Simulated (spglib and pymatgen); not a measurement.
Simulated powder pattern, Fe Kα, λ = 1.93735 Å (kinematic, ideal powder, no thermal factors, no anomalous dispersion; the 14 strongest lines at most, above 1 %, up to 2θ = 90°):

```json
[
 {"2θ (°)": "28.66", "I/Imax (%)": "23"},
 {"2θ (°)": "41.68", "I/Imax (%)": "38"},
 {"2θ (°)": "43.49", "I/Imax (%)": "65"},
 {"2θ (°)": "43.57", "I/Imax (%)": "42"},
 {"2θ (°)": "43.63", "I/Imax (%)": "100"},
 {"2θ (°)": "43.84", "I/Imax (%)": "32"},
 {"2θ (°)": "50.64", "I/Imax (%)": "57"},
 {"2θ (°)": "51.03", "I/Imax (%)": "87"},
 {"2θ (°)": "67.12", "I/Imax (%)": "12"},
 {"2θ (°)": "68.98", "I/Imax (%)": "23"},
 {"2θ (°)": "69.18", "I/Imax (%)": "18"},
 {"2θ (°)": "85.84", "I/Imax (%)": "17"},
 {"2θ (°)": "86.41", "I/Imax (%)": "13"},
 {"2θ (°)": "88.69", "I/Imax (%)": "13"}
]
```

**Question.** Which structure gives this pattern?
(A) HoGaAg, C2/m (No. 12), a = 10.4162 Å, b = 4.4877 Å, c = 7.0972 Å, α = γ = 90.00°, β = 131.84°
(B) Lu2Ga3Ni14, P6₃/mmc (No. 194), a = b = 8.2994 Å, c = 8.1146 Å, α = β = 90.00°, γ = 120.00°
(C) LuGaAg, C2/m (No. 12), a = 10.4340 Å, b = 4.5298 Å, c = 7.0091 Å, α = γ = 90.00°, β = 131.86°
(D) Lu6AgTe2, Pnma (No. 62), a = 21.1638 Å, b = 4.0045 Å, c = 11.2778 Å, α = β = γ = 90.00°

**Answer.** C, LuGaAg, C2/m (No. 12), a = 10.4340 Å, b = 4.5298 Å, c = 7.0091 Å, α = γ = 90.00°, β = 131.86°

Other candidates: HoGaAg, DFT-relaxed, Materials Project mp-1223950; Lu6AgTe2, DFT-relaxed, Materials Project mp-569414; Lu2Ga3Ni14, DFT-relaxed, Materials Project mp-1200461.

Structure: Materials Project mp-1222321, relaxed with DFT. Analysis: spglib and pymatgen, 0.01 Å.
